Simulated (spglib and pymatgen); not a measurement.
Space group P2₁/m (No. 11); a = 7.3990 Å, b = 5.6313 Å, c = 9.4681 Å, α = γ = 90.00°, β = 90.75°

| atom | site | symmetry | x | y | z |
|---|---|---|---|---|---|
| K | 2e | m | 0.5073 | 0.7500 | 0.1908 |
| K | 2e | m | 0.6358 | 0.2500 | 0.4081 |
| K | 2e | m | 0.2018 | 0.2500 | 0.0825 |
| Sm | 2e | m | 0.0067 | 0.7500 | 0.2912 |
| P | 2e | m | 0.1925 | 0.2500 | 0.4262 |
| P | 2e | m | 0.7669 | 0.2500 | 0.0873 |
| O | 2e | m | 0.5622 | 0.2500 | 0.1015 |
| O | 4f | 1 | 0.8463 | 0.0272 | 0.1608 |
| O | 2e | m | 0.2829 | 0.2500 | 0.5743 |
| O | 2e | m | 0.0127 | 0.7500 | 0.5499 |
| O | 4f | 1 | 0.2483 | 0.0265 | 0.3434 |
| O | 2e | m | 0.1767 | 0.7500 | 0.0691 |

**Question.** List all atoms of the conventional cell.

**Answer.** 28 atoms, in fractional coordinates:

```tsv
atom	x	y	z
K	0.4927	0.2500	0.8092
K	0.5073	0.7500	0.1908
K	0.3642	0.7500	0.5919
K	0.6358	0.2500	0.4081
K	0.2018	0.2500	0.0825
K	0.7982	0.7500	0.9175
Sm	0.0067	0.7500	0.2912
Sm	0.9933	0.2500	0.7088
P	0.1925	0.2500	0.4262
P	0.8075	0.7500	0.5738
P	0.2331	0.7500	0.9127
P	0.7669	0.2500	0.0873
O	0.4378	0.7500	0.8985
O	0.5622	0.2500	0.1015
O	0.1537	0.5272	0.8392
O	0.1537	0.9728	0.8392
O	0.8463	0.0272	0.1608
O	0.8463	0.4728	0.1608
O	0.2829	0.2500	0.5743
O	0.7171	0.7500	0.4257
O	0.0127	0.7500	0.5499
O	0.9873	0.2500	0.4501
O	0.2483	0.0265	0.3434
O	0.2483	0.4735	0.3434
O	0.7517	0.5265	0.6566
O	0.7517	0.9735	0.6566
O	0.1767	0.7500	0.0691
O	0.8233	0.2500	0.9309
```

Coordinates from mp-18019 of the Materials Project (computed, not measured). Worked out with spglib and pymatgen to 0.01 Å.
